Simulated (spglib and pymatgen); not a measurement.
Space group P4/mmm (No. 123); a = 4.376 Å, b = 4.376 Å, c = 7.927 Å, α = 90.00°, β = 90.00°, γ = 90.00°

| atom | site | symmetry | x | y | z |
|---|---|---|---|---|---|
| La | 1a | 4/mmm | 0.0000 | 0.0000 | 0.0000 |
| Ga | 4i | 2mm. | 0.0000 | 0.5000 | 0.3295 |
| Ga | 2h | 4mm | 0.5000 | 0.5000 | 0.1523 |
| Pd | 1b | 4/mmm | 0.0000 | 0.0000 | 0.5000 |

Question: Decompose the zone-centre vibrations into irreducible representations and say which are IR or Raman active.

Answer: Point group 4/mmm, 8 atoms in the primitive cell, 24 modes. Γ = 2A1g + B1g + 3Eg + 4A2u + B2u + 5Eu. Acoustic: A2u + Eu. IR active: 3A2u + 4Eu. Raman active: 2A1g + B1g + 3Eg. Silent: B2u. (Labels as in phonopy's character tables, standard setting.)

The structure is the DFT-relaxed one (GGA, GGA+U or r2SCAN) of Materials Project entry mp-30919. Worked out with spglib and pymatgen to 0.01 Å.
